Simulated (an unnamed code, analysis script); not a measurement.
Records of electronic-structure calculations.

```xyz
4
Lattice="1.487 0.858 5.700 -1.487 0.858 5.700 0.000 -1.717 5.700" Properties=species:S:1:pos:R:3 pbc="T T T" subject="CrCuO2: moments against volume" method="LDA with U = 3.5 eV on Cr d and U = 6 eV on Cu d, PAW set soft_2 (files made for PBE); collinear runs of a cell scaled along its periodic directions, from three starts (and 3 further levels or steps)" program="unnamed code and analysis script 1" settings_of_one_run="cutoff 420 eV, 7×7×7 k-mesh, Fermi-Dirac occupations, smearing width 0.02 eV, starting moments 3 1 0 0 μB" notes="In doubt: warnings of the run leave room for a lower electronic state (unnamed code, analysis script), so energies may not be the lowest and differences between runs may mislead. The program’s warnings: stress SCF threshold loose. Both magnetic starts, which share one pattern of signs, end on one state at every size; other orders were not tried. Without spin the lowest energy lies at 0.93, under the magnetic state’s 1: moments expand the cell. The cell’s shape and the atoms were not relaxed." lowest_run="factor 1, initial moments" largest_moment_initial_start="2.13 μB at 0.7 to 2.72 μB at 1.25" gain_by_magnetism="457.3 to 843.2 meV/atom"
Cr    0.000    0.000    8.550
Cu    0.000    0.000    0.000
O     0.000    0.000    1.845
O     0.000    0.000   15.255
```

Measured cost of this study's runs, whether or not they are used above (unnamed code, SCF, CrCuO2, 4 atoms, cutoff 420 eV), on shared hosts:

| level | k-mesh | hardware | runs | wall time |
| --- | --- | --- | --- | --- |
| LDA+U, spin-polarised | 6×6×6 | 2 threads of Intel Xeon at 2.10GHz (Emerald Rapids) | 1 | 15 s |
| LDA+U, spin-polarised | 7×7×7 | 1 thread of Intel Xeon at 2.10GHz (Emerald Rapids) | 16 | 19 to 29 s each |
| LDA+U | 7×7×7 | 1 thread of Intel Xeon at 2.10GHz (Emerald Rapids) | 8 | 11 to 41 s each |

[Logs and program files are shortened in this print: banners, set-up blocks, solver, clock and traceback lines can be left out without a mark of their own.]

[Logs are printed without paths, hosts, clocks, repeated set-up lines and the standing remarks that a program may print on its own settings, such as how far it seeks lower states.]

[Hosts, paths, dates, database ids (printed as entryN), source tags and the programs' standing remarks are cut or masked in the printed files.]
